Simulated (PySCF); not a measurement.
Gas-phase reaction: GeH₂Cl₂ + GeH₃ + H ⇌ 2 GeH₃Cl

Method: PySCF energies plus ideal-gas RRHO corrections (1 bar). † marks an energy on the PBE0/def2-TZVP geometry and frequencies; other levels use their own. CCSD(T) freezes the core. 6-31G* has spherical d functions here. Open shells (unrestricted): GeH₃ (multiplicity 2), H (multiplicity 2); the rest are closed-shell singlets. B3LYP is the form with VWN-RPA correlation. Ge: all electrons, no relativistic terms. GeH₃: computed as isolated molecules; such fragments, hydroxides, amides, oligomers or adducts are transient or little studied in the gas. CCSD(T) isn't extrapolated to the basis-set limit; its ΔH°(298 K) is -335.3 kJ in def2-SVP and -351.2 kJ in def2-TZVPP. The harmonic model lacks anharmonicity and excited electronic states, which grow with temperature; levels with a mode under 35 cm⁻¹ are left out.

```csv
level,"ΔE electronic, kJ","ΔH°(298 K), kJ","ΔS°(298 K), J/K","ΔG°(2500 K), kJ"
B3LYP/6-31G*,-366,-346,-118,-26
BLYP/def2-TZVP†,-360,-341,-118,-20
CCSD(T)/def2-SVP†,-355,-335,-118,-14
PBE/def2-SVP,-352,-333,-118,-13
ωB97M-V/def2-TZVP†,-369,-349,-118,-28
```
ΔH° is lowest at ωB97M-V/def2-TZVP† and highest at PBE/def2-SVP. No reference value is set beside these.
